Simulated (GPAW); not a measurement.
# Screening of a field by 2H-VOSe monolayer, part 2 of 2

Aim: the dipole that a field along the normal induces in 2H-VOSe monolayer.

GPAW 26.7.0; GPAW, PAW setups; layer in a repeated cell with vacuum, relaxation of atoms and in-plane cell (the session's first sound run).

So far. Step 4 (Field on): The dipole is now -0.0923 e Å, against -0.054 in the run without a field. Step 5 (In a field): The dipole is now -0.0728 e Å, against -0.054 in the run without a field.

## (8) In a field

Input file run.py:

```python
import json
import numpy as np
from ase import Atoms
from gpaw import GPAW, PW
from gpaw.external import ConstantElectricField

slab = Atoms(
    ['Se', 'V', 'O'],
    positions=[
        [-0.00000, 1.74423, 9.00000],
        [0.00000, -0.00000, 10.79602],
        [-0.00000, 1.74423, 11.71378]],
    cell=[[3.0211, -0.0, 0.0], [-1.51056, 2.61636, 0.0], [0.0, 0.0, 20.7138]],
    pbc=[True, True, False],
    magmoms=[0.0, 1.0, 0.0])

slab.calc = GPAW(mode=PW(500), xc='PBE', kpts={'size': (12, 12, 1), 'gamma': True},
                 occupations={'name': 'fermi-dirac', 'width': 0.05}, nbands='160%',
                 convergence={'density': 1e-05}, maxiter=200,
                 poissonsolver={'dipolelayer': 'xy'},
                 external=ConstantElectricField(0.1, [0, 0, 1]),
                 symmetry={'tolerance': 1e-3}, txt='slab.txt')
result = {}
energy = slab.get_potential_energy()
fermi = slab.calc.get_fermi_level()
v = slab.calc.get_electrostatic_potential().mean((0, 1)) - fermi
n = slab.calc.get_pseudo_density().mean((0, 1))
L = slab.cell[2, 2]
z = np.arange(len(v)) * L / len(v)
low, high = slab.positions[:, 2].min(), slab.positions[:, 2].max()
below, above = np.interp([low - 6.8, high + 6.8], z, v)
slopes = [np.interp(x, z, np.gradient(v, z)) for x in (low - 6.8, high + 6.8)]
eps = np.array([[slab.calc.get_eigenvalues(k, s) for k in range(len(slab.calc.get_ibz_k_points()))]
                for s in range(slab.calc.get_number_of_spins())]) - fermi
top, bottom = eps[eps < 0].max(), eps[eps > 0].min()
dipole = slab.get_dipole_moment()[2]
print(f'energy {energy:.4f} eV, Fermi level {fermi:.4f} eV, dipole {dipole:.5f} e A')
print(f'potential 6.8 A off the faces, from the Fermi level: lower {below:.4f} eV, upper {above:.4f} eV')
print(f'slope of the potential there: lower {slopes[0]:.5f}, upper {slopes[1]:.5f} eV/A')
print(f'nearest levels on the mesh: {top:.4f} and {bottom:.4f} eV')
print('magnetic moment', round(slab.get_magnetic_moment(), 3))
result.update(energy=energy, fermi=fermi, dipole=dipole, below=below, above=above, slopes=slopes, edges=[top, bottom],
              z=z.tolist(), v=v.tolist(), n=n.tolist(), positions=slab.positions.tolist(),
              forces=slab.get_forces(apply_constraint=False).tolist(), moments=slab.get_magnetic_moments().tolist())
json.dump(result, open('result.json', 'w'))
```

Launch:

```
OMP_NUM_THREADS=1 OPENBLAS_NUM_THREADS=1 python run.py
```

Elapsed: 4.4 min, on 1 thread of Arm Neoverse V1, shared host; peak memory 0.49 GiB.

Electrostatic potential energy of an electron (without an applied field's), less the Fermi level, planar mean against z:

z (Å), electrostatic potential energy of an electron (without an applied field's), less the Fermi level, planar mean (eV) and a bar from the least value:
```
      0.0        5.3 ##############################
      0.5        5.0 #############################
      1.0        5.0 #############################
      1.5        5.0 #############################
      2.0        5.0 #############################
      2.5        5.0 #############################
      3.0        5.0 #############################
      3.5        5.0 #############################
      4.0        5.0 #############################
      4.5        5.0 #############################
      5.0        4.9 #############################
      5.5        4.9 #############################
      6.0        4.9 #############################
      6.5        4.9 #############################
      7.0        4.8 #############################
      7.5        4.2 #############################
      8.0        1.6 ##########################
      8.5       -8.7 ################
      9.0      -25.5 
      9.5       -9.8 ###############
     10.0       -4.3 ####################
     10.5      -13.2 ############
     11.0      -15.4 ##########
     11.5      -11.8 #############
     12.0       -4.1 #####################
     12.5        4.2 #############################
     13.0        5.5 ##############################
     13.5        5.7 ##############################
     14.0        5.7 ##############################
     14.5        5.7 ##############################
     15.0        5.7 ##############################
     15.5        5.7 ##############################
     16.0        5.7 ##############################
     16.5        5.7 ##############################
     17.0        5.7 ##############################
     17.5        5.7 ##############################
     18.0        5.7 ##############################
     18.5        5.7 ##############################
     19.0        5.7 ##############################
     19.5        5.7 ##############################
     20.0        5.7 ##############################
     20.5        5.6 ##############################
```

The dipole is now -0.0339 e Å, against -0.054 in the run without a field.

## (9) In a field

run.py, as its differences from that of step 8:

```diff
@@ -20,3 +20,3 @@
                  poissonsolver={'dipolelayer': 'xy'},
-                 external=ConstantElectricField(0.1, [0, 0, 1]),
+                 external=ConstantElectricField(0.2, [0, 0, 1]),
                  symmetry={'tolerance': 1e-3}, txt='slab.txt')
```

Run time: 4.6 min. Hardware: 1 thread; peak memory 0.49 GiB.

The dipole is now -0.0144 e Å, against -0.054 in the run without a field.

## (10) In a field

run.py, as its differences from that of step 9:

```diff
@@ -20,3 +20,3 @@
                  poissonsolver={'dipolelayer': 'xy'},
-                 external=ConstantElectricField(0.2, [0, 0, 1]),
+                 external=ConstantElectricField(0.3, [0, 0, 1]),
                  symmetry={'tolerance': 1e-3}, txt='slab.txt')
```

It took 4.7 min on 1 thread; peak memory 0.49 GiB.

The dipole is now 0.00518 e Å, against -0.054 in the run without a field.

## (11) The series

The members are put on one axis.

This step: induced dipole against applied field (GPAW 26.7.0).

Table of dipole along the normal by field:

```csv
field (V/Å),dipole along the normal (e·Å)
-0.200,-0.0923
-0.100,-0.0728
-0.050,-0.0631
0.000,-0.0536
0.050,-0.0436
0.100,-0.0339
0.200,-0.0144
0.300,0.00518
```

## (12) Outcome

* work function, upper and lower face: 5.920 and 4.697 eV
* dipole along the normal: -0.0536 e Å
* induced dipole per field: 0.195 e Å per V/Å
* out-of-plane polarisability per area, α/(ε0 A): 4.46 Å

The field induces 0.195 e Å per V/Å, a polarisable thickness α/(ε0 A) of 4.46 Å beside 2.71 Å between the outermost nuclei. A perfect conductor would give the distance between its two image planes; a dielectric of thickness t gives t(1 - 1/ε). The two faces differ by 1.2 eV, the step that the slab's dipole makes (e p/(ε0 A) gives 1.2 eV), so the dipole layer is needed. The induced dipole is linear in the field over this range. The relaxation of atoms and cell ran in a fully periodic cell without the dipole layer, so the atoms of this polar layer felt a small spurious field. One magnetic start was tried; another order may lie lower. The layer's cell and atoms come from the relaxation; spin-orbit coupling and temperature are left out.

[Logs are printed without paths, hosts, clocks, repeated set-up lines and the standing remarks that a program may print on its own settings, such as how far it seeks lower states.]

[Hosts, paths, dates, database ids (printed as entryN), source tags and the programs' standing remarks are cut or masked in the printed files.]
